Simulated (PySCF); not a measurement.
Gas-phase reaction: InI₃ + 4 H → InH + 3 HI

Method: PySCF energies plus ideal-gas RRHO corrections (1 bar). † marks an energy on the PBE0/def2-TZVP geometry and frequencies; other levels use their own. MP2 freezes the core. Open shells (unrestricted): H (multiplicity 2); the rest are closed-shell singlets. I, In: scalar-relativistic def2 core potential, no spin-orbit coupling. InH: computed as isolated molecules; such fragments, hydroxides, amides, oligomers or adducts are transient or little studied in the gas. MP2 isn't extrapolated to the basis-set limit.

```tsv
level	ΔH°(298 K), kJ
MP2/def2-SVP†	-361
PBE/def2-SVP	?
r2SCAN/def2-TZVP†	?
ωB97M-V/def2-TZVP†	-477
ωB97X-V/def2-TZVP†	-464
```

**Question.** Complete the blanks.

**Answer.** 
- PBE/def2-SVP, ΔH°(298 K), kJ: -461
- r2SCAN/def2-TZVP†, ΔH°(298 K), kJ: -449
